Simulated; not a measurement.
# Lattice dynamics of K3SBr (built on the sites of a database entry of K3BrO)

How does K3SBr (built on the sites of a database entry of K3BrO) vibrate, and is this structure a minimum?

Method: DFT PBEsol, scalar-relativistic, plane waves, PAW.

The structure was built from a prototype and need not be the compound's stable phase.

### Step 1. The structure

It takes space group Pm-3m (No. 221, cubic). Conventional cell: a = 5.234 Å, b = 5.234 Å, c = 5.234 Å, α = 90.00°, β = 90.00°, γ = 90.00°. Nearest to K lie 2 S at 2.62 Å and 4 Br at 3.70 Å and 8 K at 3.70 Å. Nearest to Br lie 12 K at 3.70 Å. S has 6 K at 2.62 Å nearest. Farther neighbours and most contacts between anions are not listed.

### Step 2. Coarse relaxation

A rough relaxation comes first, because large forces or stress need no tight tolerances yet.

input.yaml reads:

```yaml
crystal:
  lattice:
    - [5.23417, 0.0, 0.0]
    - [0.0, 5.23417, 0.0]
    - [0.0, 0.0, 5.23417]
  atoms:
    - { symbol: K, position: [0.0, 0.0, 0.5] }
    - { symbol: K, position: [0.0, 0.5, 0.0] }
    - { symbol: K, position: [0.5, 0.0, 0.0] }
    - { symbol: Br, position: [0.5, 0.5, 0.5] }
    - { symbol: S, position: [0.0, 0.0, 0.0] }
kpoints:
  mp_grid: { grid: [4, 4, 4] }
hamiltonian:
  xc: pbesol
scf:
  occupations: { method: gaussian, width: 0.1 }
output:
  forces: true
  stress: true
  eigenvalues: true
relax:
  adjacent_minimum: "off"
  f_tol: 0.05
  max_steps: 80
  cell: { stress_tol: 0.5 }
```

Command:

```console
dft run input.yaml --threads 8 --pin off --max-ram 14336MiB --backend cpu --events-out ev --progress --plain --runs-dir out
```

Numbers of over 12 decimals in the logs are rounded to 6 here.

Log:

```text
The last accepted step is kept in <dir> (removed where the run ends without a failure and the disk answers)
Engine: dft, aarch64-unknown-linux-gnu
Pseudopotentials: kind: paw
Pseudopotential: K, paw, valence charge 9, recommended cutoff 420 eV (normal), K.paw
Pseudopotential: Br, paw, valence charge 7, recommended cutoff 420 eV (normal), Br.paw
[...]
F+E_penalty+E_count = -8175.42197899 eV   max|allowed force component| = 7.948e-30 eV/Å   (the final SCF, on the basis selected at the relaxed cell)
  cell:  # Å, volume = 199.5964 Å³
    - [5.844100, 0, 0]
    - [0, 5.844100, 0.0]
    - [0, 0, 5.844100]
  atoms:
    - { symbol: K, position: [0, 0, 0.5] }
    - { symbol: K, position: [0, 0.5, 0] }
    - { symbol: K, position: [0.5, 0, 0] }
    - { symbol: Br, position: [0.5, 0.5, 0.5] }
    - { symbol: S, position: [0, 0, 0] }
[key lines of the parts left out:]
SCF converged after 5 iterations
Free energy (F): -8175.421979 eV
Fermi energy:    2.853953 eV
P = ⅓ Tr σ = 0.4237 GPa (4.237 kbar)
```

It took 2.2 s on 8 threads of Arm Neoverse V2, shared host; peak memory 0.55 GiB.

Relaxation path:

| step | energy less that of the first step (eV) | largest force component (eV/Å) | pressure (GPa) | volume (Å³) |
| --- | --- | --- | --- | --- |
| 1 | 0.0000 | 0.0000 | 10.66 | 143.40 |
| 2 | -1.0117 | 0.0000 | 4.70 | 165.41 |
| 3 | -1.4201 | 0.0000 | 1.39 | 188.13 |
| 4 | -1.4789 | 0.0000 | 0.31 | 199.60 |
| 5* | -1.4905 | 0.0000 | 0.42 | 199.60 |

Relaxation steps marked * repeat the geometry before them on a plane-wave basis chosen anew for their cell, so energy and pressure can jump there.

Forces are held to the 48 operations that the run works with; a distortion that breaks them can't arise in this run.

| conventional cell, symmetrised | before | after | change |
| --- | --- | --- | --- |
| a (Å) | 5.234 | 5.844 | +11.7 % |
| b (Å) | 5.234 | 5.844 | +11.7 % |
| c (Å) | 5.234 | 5.844 | +11.7 % |
| volume (Å³/atom) | 28.68 | 39.92 | +39.2 % |

The relaxed structure:

```xyz
5
Lattice="5.8441 0.0000 0.0000 0.0000 5.8441 0.0000 0.0000 0.0000 5.8441" Properties=species:S:1:pos:R:3 pbc="T T T"
K     0.0000    0.0000    2.9220
K     0.0000    2.9220    0.0000
K     2.9220    0.0000    0.0000
Br    2.9220    2.9220    2.9220
S     0.0000    0.0000    0.0000
```

A gap read on the k-mesh alone can miss the band edges.

This step gave:

```
pressure           : 0.4237 GPa
gap on the k-mesh  : 1.702 eV
volume per atom    : 39.92 Å³
direct gap on mesh : 1.702 eV
```

In this step the volume went from 28.68 to 39.92 Å³/atom.

### Step 3. Bringing the structure to rest

The cell and atoms are relaxed, since residual forces and stress would shift the frequencies.

input.yaml reads:

```yaml
crystal:
  lattice:
    - [5.8440995259, 0.0, 0.0]
    - [0.0, 5.8440995259, 0.0]
    - [0.0, 0.0, 5.8440995259]
  atoms:
    - { symbol: K, position: [0.0, 0.0, 0.5] }
    - { symbol: K, position: [0.0, 0.5, 0.0] }
    - { symbol: K, position: [0.5, 0.0, 0.0] }
    - { symbol: Br, position: [0.5, 0.5, 0.5] }
    - { symbol: S, position: [0.0, 0.0, 0.0] }
kpoints:
  mp_grid: { grid: [4, 4, 4] }
hamiltonian:
  xc: pbesol
scf:
  occupations: { method: gaussian, width: 0.02 }
output:
  forces: true
  stress: true
  eigenvalues: true
  write_density: true
  write_potential: true
  elf: true
  volumetric_format: npy
relax:
  adjacent_minimum: "off"
  f_tol: 0.005
  max_steps: 80
  cell: { stress_tol: 0.05 }
```

Log:

```text
[...]
Crystal: 5 atoms, lattice volume = 199.596 Å³
Basis set: ecut = 420 eV, 3887 PW (Γ), exchange–correlation on 80×80×80 points (8 copies of the dense FFT grid, shifted against one another)
Bands: 25, of which v1, the nominal top of the filled ones, is band 20 counted from 1 (19 counted from 0)
Symmetry: 48 space group operations
[...]
k-points: 10 of 64
[...]
SCF iter   1: F=—  HF=-8175.431074 eV  |F-HF|=—  |Δ(HF+E_count)|=         —  Δρ=2.41e-3  dr2=2.50e-2  ethr=1.77e-3  ⟨swp⟩=8.4  Hψ=1368  notcnv=0
[...]
SCF iter   7: F=-8175.421979 eV  HF=-8175.421979 eV  |F-HF|=2.59e-8  |Δ(HF+E_count)|=   2.01e-7  Δρ=1.49e-6  dr2=7.93e-9  ethr=2.50e-10  ⟨swp⟩=14.1  Hψ=1856  notcnv=0
SCF 1 converged in 7 iterations: F = -8175.421979 eV  dr2 = 7.93e-9
[...]
relax step   1: F+E_penalty+E_count = -8175.42197899 eV  Δ(F+E_penalty+E_count) = +0.000e0 eV  max|allowed force component| = 1.191e-29 eV/Å  Δτ_max = 0.0000 Å  P = +0.424 GPa  Ω = 199.596 Å³  (7 SCF iters, dr2 threshold 1.00e-7 eV, accepted)
Crystal: 5 atoms, lattice volume = 201.852 Å³
Basis set: ecut = 420 eV, 3911 PW (Γ), exchange–correlation on 80×80×80 points (8 copies of the dense FFT grid, shifted against one another)
[...]
SCF iter   5: F=-8175.426711 eV  HF=-8175.426710 eV  |F-HF|=3.47e-7  |Δ(HF+E_count)|=   9.79e-7  Δρ=8.41e-6  dr2=2.60e-7  ethr=1.12e-9  ⟨swp⟩=11.7  Hψ=2052  notcnv=0
SCF 2 converged in 5 iterations: F = -8175.426711 eV  dr2 = 2.60e-7
relax step   2: F+E_penalty+E_count = -8175.42671065 eV  Δ(F+E_penalty+E_count) = -4.732e-3 eV  max|allowed force component| = 7.718e-30 eV/Å  Δτ_max = 0.0000 Å  P = +0.256 GPa  Ω = 201.852 Å³  energy of the carried Pulay correction = -4.471e-5 eV  (5 SCF iters, dr2 threshold 4.49e-7 eV, accepted)
Crystal: 5 atoms, lattice volume = 205.405 Å³
Basis set: ecut = 420 eV, 3959 PW (Γ), exchange–correlation on 80×80×80 points (8 copies of the dense FFT grid, shifted against one another)
[...]
SCF iter   6: F=-8175.429580 eV  HF=-8175.429580 eV  |F-HF|=4.99e-8  |Δ(HF+E_count)|=   1.05e-6  Δρ=2.63e-6  dr2=1.75e-8  ethr=4.10e-10  ⟨swp⟩=11.1  Hψ=2017  notcnv=0
SCF 3 converged in 6 iterations: F = -8175.429580 eV  dr2 = 1.75e-8
relax step   3: F+E_penalty+E_count = -8175.42957987 eV  Δ(F+E_penalty+E_count) = -2.869e-3 eV  max|allowed force component| = 5.259e-30 eV/Å  Δτ_max = 0.0000 Å  P = +0.012 GPa  Ω = 205.405 Å³  energy of the carried Pulay correction = -1.141e-4 eV  (6 SCF iters, dr2 threshold 1.64e-7 eV, accepted)
[...]
SCF iter   1: F=—  HF=-8175.429700 eV  |F-HF|=—  |Δ(HF+E_count)|=         —  Δρ=1.17e-5  dr2=5.18e-8  ethr=2.63e-7  ⟨swp⟩=2.9  Hψ=2059  notcnv=0
eigensolver tolerance schedule: the retry pair's looser diagonalisation over-reported the residual by 2026.79 of it (diagonalisation noise at 0.21 of the residual, at the tolerance the schedule requests for it); recorded, not acted on — ethr = c·dr2/N_el stays at c = 1.0e-1
[...]
SCF iter   2: F=—  HF=-8175.429694 eV  |F-HF|=—  |Δ(HF+E_count)|=   6.78e-6  Δρ=6.09e-6  dr2=1.73e-8  ethr=1.29e-10  ⟨swp⟩=3.0  Hψ=616  notcnv=0
[...]
SCF iter   5: F=-8175.429694 eV  HF=-8175.429694 eV  |F-HF|=2.02e-10  |Δ(HF+E_count)|=   1.64e-9  Δρ=1.34e-7  dr2=4.17e-11  ethr=1.00e-12  ⟨swp⟩=4.7  Hψ=1327  notcnv=0
SCF 4 converged in 5 iterations: F = -8175.429694 eV  dr2 = 4.17e-11
relax step   4: F+E_penalty+E_count = -8175.42969404 eV  Δ(F+E_penalty+E_count) = -1.142e-4 eV  max|allowed force component| = 7.737e-30 eV/Å  Δτ_max = 0.0000 Å  P = +0.012 GPa  Ω = 205.405 Å³  stress off target by 1.23e-2 GPa  SCF on the basis re-selected at this cell (its energy is not comparable with the rows above)  (5 SCF iters)
[...]
SCF converged after 5 iterations
Free energy (F): -8175.429694 eV
[...]
Internal energy: -8175.429694 eV  (E = F + TS)
E sigma→0 (E₀):  -8175.429694 eV
Fermi energy:    2.662791 eV
[...]
--- Stress (GPa, compression-positive) ---
        0.012253       0.000000      -0.000000
        0.000000       0.012253       0.000000
       -0.000000       0.000000       0.012253
  P = ⅓ Tr σ = 0.0123 GPa (0.123 kbar)
--- Band table (eV; the first three rows and the last of 10) ---
  k-point 0: bands = [... 16 lower, -0.0454, 1.8094, 1.8094, 1.8094, 3.5159, 5.7085, 5.7085, 6.5420, ... 1 higher]
  k-point 1: bands = [... 16 lower, -0.0463, 1.3683, 1.7580, 1.7580, 4.0707, 5.8757, 6.0059, 6.7051, ... 1 higher]
  k-point 2: bands = [... 16 lower, -0.0471, 1.0047, 1.7087, 1.7087, 4.9388, 5.4912, 6.4631, 6.9446, ... 1 higher]
  k-point 9: bands = [... 16 lower, -0.1458, 0.9085, 0.9085, 0.9085, 6.4318, 6.5280, 6.5280, 6.5280, ... 1 higher]
--- Relaxed structure (3 steps of the walk, 3 accepted, 1 SCFs on fresh bases) ---
[...]
cell:  # Å, volume = 205.4049 Å³
    - [5.900248, 0, 0]
    - [0, 5.900248, 0.0]
    - [0, 0.0, 5.900248]
  atoms:
    - { symbol: K, position: [0, 0, 0.5] }
    - { symbol: K, position: [0, 0.5, 0] }
    - { symbol: K, position: [0.5, 0, 0] }
    - { symbol: Br, position: [0.5, 0.5, 0.5] }
    - { symbol: S, position: [0, 0, 0] }
```

Wall time 2.2 s (8 threads); peak memory 0.57 GiB.

Step by step:

| step | energy less that of the first step (eV) | largest force component (eV/Å) | pressure (GPa) | volume (Å³) |
| --- | --- | --- | --- | --- |
| 1 | 0.0000 | 0.0000 | 0.42 | 199.60 |
| 2 | -0.0047 | 0.0000 | 0.26 | 201.85 |
| 3 | -0.0076 | 0.0000 | 0.01 | 205.40 |
| 4* | -0.0077 | 0.0000 | 0.01 | 205.40 |

Relaxation steps marked * repeat the geometry before them on a plane-wave basis chosen anew for their cell, so energy and pressure can jump there.

Forces are held to the 48 operations that the run works with; a distortion that breaks them can't arise in this run.

| conventional cell, symmetrised | before | after | change |
| --- | --- | --- | --- |
| a (Å) | 5.844 | 5.900 | +1.0 % |
| b (Å) | 5.844 | 5.900 | +1.0 % |
| c (Å) | 5.844 | 5.900 | +1.0 % |
| volume (Å³/atom) | 39.92 | 41.08 | +2.9 % |

The relaxed structure:

```xyz
5
Lattice="5.9002 0.0000 0.0000 0.0000 5.9002 0.0000 0.0000 0.0000 5.9002" Properties=species:S:1:pos:R:3 pbc="T T T"
K     0.0000    0.0000    2.9501
K     0.0000    2.9501    0.0000
K     2.9501    0.0000    0.0000
Br    2.9501    2.9501    2.9501
S     0.0000    0.0000    0.0000
```

This step gave:

| Quantity | Value |
| --- | --- |
| pressure | 0.01225 GPa |
| gap on the k-mesh | 1.707 eV |
| volume per atom | 41.08 Å³ |
| direct gap on mesh | 1.707 eV |

ELF in the ac plane at fractional y = 0.000, with atoms of K and S within 0.2 Å of it. It is the smooth field of the valence electrons, not physical close to the nuclei.

Values, 16 rows by 16 columns, each cell a mean:
```
0.25 0.68 0.85 0.65 0.16 0.40 0.85 0.81 0.74 0.86 0.71 0.18 0.36 0.81 0.82 0.45
0.79 0.85 0.84 0.63 0.16 0.23 0.73 0.86 0.87 0.84 0.51 0.11 0.36 0.78 0.86 0.82
0.81 0.80 0.75 0.56 0.16 0.08 0.37 0.66 0.71 0.56 0.20 0.06 0.34 0.68 0.78 0.81
0.36 0.36 0.35 0.30 0.12 0.03 0.07 0.20 0.25 0.14 0.03 0.05 0.21 0.34 0.36 0.36
0.20 0.14 0.08 0.05 0.04 0.01 0.01 0.01 0.02 0.01 0.01 0.02 0.05 0.06 0.11 0.18
0.75 0.64 0.36 0.10 0.02 0.01 0.00 0.00 0.00 0.00 0.00 0.01 0.03 0.20 0.51 0.71
0.84 0.86 0.75 0.35 0.04 0.00 0.00 0.00 0.00 0.00 0.00 0.01 0.14 0.56 0.84 0.86
0.62 0.83 0.84 0.51 0.09 0.00 0.00 0.00 0.00 0.00 0.00 0.02 0.25 0.71 0.87 0.74
0.75 0.85 0.81 0.45 0.07 0.00 0.00 0.00 0.00 0.00 0.00 0.01 0.20 0.66 0.86 0.81
0.86 0.82 0.59 0.20 0.02 0.00 0.00 0.00 0.00 0.00 0.00 0.01 0.07 0.37 0.73 0.85
0.44 0.33 0.14 0.04 0.02 0.01 0.00 0.00 0.00 0.00 0.01 0.01 0.03 0.08 0.23 0.40
0.17 0.16 0.16 0.15 0.08 0.02 0.02 0.07 0.09 0.04 0.02 0.04 0.12 0.16 0.16 0.16
0.66 0.64 0.61 0.47 0.15 0.04 0.20 0.45 0.51 0.35 0.10 0.05 0.30 0.56 0.63 0.65
0.85 0.85 0.81 0.61 0.16 0.14 0.59 0.81 0.84 0.75 0.36 0.08 0.35 0.75 0.84 0.85
0.56 0.79 0.85 0.64 0.16 0.33 0.82 0.85 0.83 0.86 0.64 0.14 0.36 0.80 0.85 0.68
0.05 0.56 0.85 0.66 0.17 0.44 0.86 0.75 0.62 0.84 0.75 0.20 0.36 0.81 0.79 0.25
```
Columns run along a (5.9 Å), rows up along c (5.9 Å). Atoms in or near the plane, at fractional coordinates: K at (0.00, 0.50), K at (0.50, 0.00), S at (0.00, 0.00).

Electrostatic potential energy in the ac plane at fractional y = 0.000, with atoms of K and S within 0.2 Å of it. With pseudopotentials it is smooth inside the atoms' cores, unlike the true potential.

Values in eV, 16 rows by 16 columns, each cell a mean:
```
-29 -32  -9   4   4  -3 -23 -41 -43 -36 -12   2   5   0 -21 -33
-25 -14   1   5   5   1  -9 -24 -28 -17  -3   3   5   4  -5 -21
 -1   2   5   6   5   3   0  -4  -5  -2   2   4   6   6   4   0
  4   5   6   6   5   4   3   2   2   3   4   5   6   6   5   5
  1   2   4   5   5   5   4   4   4   4   5   5   5   4   3   2
-15  -8   0   3   4   5   5   5   5   5   5   5   4   2  -3 -12
-39 -28  -9   1   4   5   5   5   5   5   5   4   3  -2 -17 -36
-43 -39 -16  -1   3   4   5   5   5   5   5   4   2  -5 -28 -43
-43 -36 -13   0   3   5   5   5   5   5   5   4   2  -4 -24 -41
-27 -17  -4   2   4   5   5   5   5   5   5   4   3   0  -9 -23
 -4  -1   2   4   5   5   5   5   4   5   5   5   4   3   1  -3
  4   4   5   5   5   5   4   3   3   4   4   5   5   5   5   4
  3   5   6   6   5   4   2   0  -1   1   3   5   6   6   5   4
-12  -4   3   6   5   2  -4 -13 -16  -9   0   4   6   5   1  -9
-33 -26  -4   5   4  -1 -17 -36 -39 -28  -8   2   5   2 -14 -32
-23 -33 -12   3   4  -4 -27 -43 -43 -39 -15   1   4  -1 -25 -29
```
Columns run along a (5.9 Å; values clipped at the 3rd and 97th percentile), rows up along c (5.9 Å). Atoms in or near the plane, at fractional coordinates: K at (0.00, 0.50), K at (0.50, 0.00), S at (0.00, 0.00).

Valence density in the ac plane at fractional y = 0.000, with atoms of K and S within 0.2 Å of it. It is the smooth field of the valence electrons, not physical close to the nuclei.

Ten even steps from '_' (0.0 e/Å³) to '@' (4.2 e/Å³), each cell a mean:
```
..::..______--%%@@**::____..::::
::::..______..--==::________..::
..______________..____________..
________________________________
________________________________
::..__________________________::
##==..______________________::**
@@##::____________________..==@@
@@**::______________________--%%
==::________________________..--
..______________________________
________________________________
________________________________
....__________::::..________....
::::..______::**##==..______::::
__::..____..==@@@@##::____..::..
```
Columns run along a (5.9 Å), rows up along c (5.9 Å). Atoms in or near the plane, at fractional coordinates: K at (0.00, 0.50), K at (0.50, 0.00), S at (0.00, 0.00).

In this step the volume went from 39.92 to 41.08 Å³/atom.

### Step 4. Relaxing to small forces for the phonons

Phonons need a cell at rest on their own settings, so the relaxation is repeated with tight tolerances on forces and stress, using the mesh and the filling of the phonon run that follows.

input.yaml reads:

```yaml
crystal:
  lattice:
    - [5.900247988, 0.0, 0.0]
    - [0.0, 5.900247988, 0.0]
    - [0.0, 0.0, 5.900247988]
  atoms:
    - { symbol: K, position: [0.0, 0.0, 0.5] }
    - { symbol: K, position: [0.0, 0.5, 0.0] }
    - { symbol: K, position: [0.5, 0.0, 0.0] }
    - { symbol: Br, position: [0.5, 0.5, 0.5] }
    - { symbol: S, position: [0.0, 0.0, 0.0] }
kpoints:
  mp_grid: { grid: [4, 4, 4] }
hamiltonian:
  xc: pbesol
scf:
  occupations: { method: fixed }
output:
  forces: true
  stress: true
  eigenvalues: true
relax:
  adjacent_minimum: "off"
  f_tol: 0.001
  max_steps: 60
  cell: { stress_tol: 0.01 }
```

Log:

```text
[...]
Crystal: 5 atoms, lattice volume = 205.405 Å³
Basis set: ecut = 420 eV, 3959 PW (Γ), exchange–correlation on 80×80×80 points (8 copies of the dense FFT grid, shifted against one another)
Bands: 25, of which v1, the nominal top of the filled ones, is band 20 counted from 1 (19 counted from 0)
Symmetry: 48 space group operations
[...]
k-points: 10 of 64
[...]
--- Relaxed structure (2 steps of the walk, 2 accepted, 1 SCFs on fresh bases) ---
[...]
cell:  # Å, volume = 205.4722 Å³
    - [5.900893, 0.0, 0]
    - [0.0, 5.900893, 0.0]
    - [0, 0.0, 5.900893]
  atoms:
    - { symbol: K, position: [0, 0, 0.500000] }
    - { symbol: K, position: [0, 0.500000, 0] }
    - { symbol: K, position: [0.500000, 0, 0] }
    - { symbol: Br, position: [0.500000, 0.500000, 0.500000] }
    - { symbol: S, position: [0, 0, 0] }
[key lines of the parts left out:]
SCF converged after 7 iterations
Free energy (F): -8175.429697 eV
Fermi energy:    1.807263 eV
P = ⅓ Tr σ = 0.0079 GPa (0.079 kbar)
```

Wall time 1.7 s (8 threads); peak memory 0.56 GiB.

Little changed from the start: no atom moved by 0.005 Å and no cell edge by 0.1 %.

This step gave:

| Quantity | Value |
| --- | --- |
| pressure | 0.007860 GPa |
| volume per atom | 41.09 Å³ |

The forces vanish by symmetry and the pressure is 0.008 GPa, within the tolerances set. The cell now holds 41.09 Å³/atom.

[end of part 1 of 3]

[Logs are printed without paths, hosts, clocks, repeated set-up lines and the standing remarks that a program may print on its own settings, such as how far it seeks lower states.]

[Hosts, paths, dates, database ids (printed as entryN), source tags and the programs' standing remarks are cut or masked in the printed files.]
